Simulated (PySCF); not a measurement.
Gas-phase reaction: 3 N₂H₂ + 2 HSiNH₂ = 2 SiH₂(NH₂)₂ + 2 N₂

Computed with PySCF and rigid-rotor harmonic-oscillator thermochemistry at 1 bar. † marks an energy on the PBE0/def2-TZVP geometry and frequencies; other levels use their own. 6-31G* has spherical d functions here. All species are closed-shell singlets. HSiNH₂, SiH₂(NH₂)₂: computed as isolated molecules; such fragments, hydroxides, amides, oligomers or adducts are transient or little studied in the gas.

BLYP/def2-TZVP† gives ΔH°(298 K) = -1009 kJ.

Task: What do HF/6-31G*, LDA/def2-TZVP†, M06-2X/def2-TZVP† give?

Result: HF/6-31G*: -1146 kJ; LDA/def2-TZVP†: -1045 kJ; M06-2X/def2-TZVP†: -1129 kJ. For scale, ΔH°(298 K) is -1009 kJ at this level, -1098 kJ at ωB97M-V/def2-TZVP†, and runs from -1200 to -828 kJ over the 20 levels computed.
